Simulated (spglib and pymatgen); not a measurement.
# Lu$_{3}$(P$_{3}$Pd$_{10}$)$_{2}$ in Fm-3m

```cif
data_Lu12P24Pd80
_chemical_formula_sum 'Lu12 P24 Pd80'
_space_group_name_H-M_alt 'Fm-3m'
_space_group_IT_number 225
_space_group_name_Hall '-F 4 2 3'
_cell_length_a 12.13500
_cell_length_b 12.13500
_cell_length_c 12.13500
_cell_angle_alpha 90.000
_cell_angle_beta 90.000
_cell_angle_gamma 90.000
loop_
_atom_site_label
_atom_site_type_symbol
_atom_site_symmetry_multiplicity
_atom_site_Wyckoff_symbol
_atom_site_fract_x
_atom_site_fract_y
_atom_site_fract_z
_atom_site_occupancy
Lu1 Lu 8 c 0.25000 0.25000 0.25000 1
Lu2 Lu 4 a 0.00000 0.00000 0.00000 1
P1 P 24 e 0.00000 0.00000 0.26355 1
Pd1 Pd 32 f 0.38322 0.38322 0.38322 1
Pd2 Pd 48 h 0.00000 0.17222 0.17222 1
```

Question: Decompose the zone-centre vibrations into irreducible representations and say which are IR or Raman active.

Answer: Point group m-3m, 29 atoms in the primitive cell, 87 modes. Γ = 3A1g + A2g + 4Eg + 4T1g + 6T2g + 2A2u + 2Eu + 9T1u + 4T2u. Acoustic: T1u. IR active: 8T1u. Raman active: 3A1g + 4Eg + 6T2g. Silent: A2g + 4T1g + 2A2u + 2Eu + 4T2u. (Labels as in phonopy's character tables, standard setting.)

Question: State what symmetry allows for the dielectric, piezoelectric and elastic tensors.

Answer: 
- Point group = m-3m
- Centre of inversion = yes
- Chiral (Sohncke) group = no
- Spontaneous polarisation = forbidden
- Dielectric tensor = 1 independent; non-zero ε11, ε22, ε33
- Piezoelectric tensor = all zero
- Elastic tensor = 3 independent; non-zero C11, C12, C13, C22, C23, C33, C44, C55, C66

(Cartesian frame: a along x, b in the xy plane; Voigt indices.)

Structure: Materials Project mp-1210990, relaxed with DFT. (spglib and pymatgen; tolerance 0.01 Å.)
